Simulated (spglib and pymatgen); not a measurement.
# Dy2Hf2O7 in Fd-3m

Space group Fd-3m, origin choice 1 (No. 227); a = 10.418 Å, b = 10.418 Å, c = 10.418 Å, α = 90.00°, β = 90.00°, γ = 90.00°

| atom | site | symmetry | x | y | z |
|---|---|---|---|---|---|
| Dy | 16d | .-3m | 0.6250 | 0.6250 | 0.6250 |
| Hf | 16c | .-3m | 0.1250 | 0.1250 | 0.1250 |
| O | 8b | -43m | 0.5000 | 0.5000 | 0.5000 |
| O | 48f | 2.mm | 0.0000 | 0.0000 | 0.2129 |

### Question
Describe the stacking of atomic layers parallel to (110) and the surface mesh of an ideal cut.

### Answer
Surface mesh 7.367 Å × 10.418 Å, angle 90.0°, area 76.75 Å². The stacking repeats (up to a lateral shift) every 3.683 Å. Layers (atoms within 0.1 Å grouped), per mesh:

| layer | height (Å) | atoms | formal charge | gap to next (Å) |
|---|---|---|---|---|
| 1 | 0.00 | Dy2 Hf2 O6 | +2 | 1.57 |
| 2 | 1.57 | O4 | -8 | 0.27 |
| 3 | 1.84 | Dy2 Hf2 | +14 | 0.27 |
| 4 | 2.11 | O4 | -8 | 1.57 |

With formal charges Dy +3, Hf +4, O -2: every repeat unit of whole layers carries a dipole, Tasker type III (polar); the ideal cut needs charge compensation.

Structure: Materials Project mp-3611, relaxed with DFT. By spglib and pymatgen, symprec 0.01 Å.
